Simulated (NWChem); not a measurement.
Species: C3H5FSi; SMILES C#C[C@@H](F)[SiH3]

Results from NWChem. Pople sets run with spherical d functions. Medium grid unless said otherwise, to which SCAN and Minnesota functionals are sensitive. The geometry was optimised at PBE-D3(BJ)/def2-SVP. Hybrids' shares of exact exchange are those that their runs print; pure functionals count as 0. The functionals differ in more than this share.

| row | share of exact exchange | orbital gap (eV) |
|---|---|---|
| PBE/6-31G* | 0.00 | 5.26 |
| BLYP/6-31G* | 0.00 | 5.29 |
| B3LYP/6-31G* | 0.20 | withheld |
| r2SCAN0/6-31G* | 0.25 | 7.87 |
| M05-2X/6-31G* | 0.56 | 9.94 |

Task: Fit a straight line of the last column on the one before it, predict the withheld value, and compare with the run.

Result: 
1. Means of the 4 shown rows: x = 0.203, y = 7.090. Slope Σ(x − x̄)(y − ȳ)/Σ(x − x̄)² = 1.791/0.2121 = 8.445; intercept 5.380.
2. The shown rows scatter about the line by 0.221 (root mean square); the largest residual is +0.38, at r2SCAN0/6-31G*.
3. At x = 0.20 (B3LYP/6-31G*; inside the shown range) the line gives 7.07.
4. The run gives 7.13, +0.06 from the line, 0.3 times the scatter.
